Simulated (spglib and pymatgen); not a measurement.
# ZrBeSi: a form to analyse

A powder of ZrBeSi is hexagonal.

Simulated powder pattern, Ag Kα, λ = 0.560885 Å (kinematic, ideal powder, no thermal factors, no anomalous dispersion; the 18 strongest lines at most, above 1 %, up to 2θ = 30°):

```
2θ (°)  I/Imax (%)
------  ----------
8.89            12
9.96            49
10.91          5.4
13.36          100
16.68          1.7
17.29           33
17.83           10
19.47           10
19.99          7.7
20.46           14
21.92           25
24.94           22
26.55          6.5
26.91          6.2
28.05           23
28.73           11
```

Task: Index the lines and give the lattice centring and cell parameters.

Result: Centring P, a = 3.7307 Å, b = 3.7307 Å, c = 7.2394 Å, α = 90.00°, β = 90.00°, γ = 120.00°. Lines: 8.89° (0002), 9.96° (1 0 -1 0), 10.91° (1 0 -1 1), 13.36° (1 0 -1 2), 16.68° (1 0 -1 3), 17.29° (1 1 -2 0), 17.83° (0004), 19.47° (1 1 -2 2), 19.99° (2 0 -2 0), 20.46° (1 0 -1 4), 21.92° (2 0 -2 2), 24.94° (1 1 -2 4), 26.55° (2 1 -3 0), 26.91° (2 0 -2 4), 28.05° (2 1 -3 2), 28.73° (1 0 -1 6). The structure behind the pattern has space group P6₃/mmc (No. 194); the lines alone need not fix it.

Coordinates from mp-10200 of the Materials Project (computed, not measured). (spglib and pymatgen; tolerance 0.01 Å.)
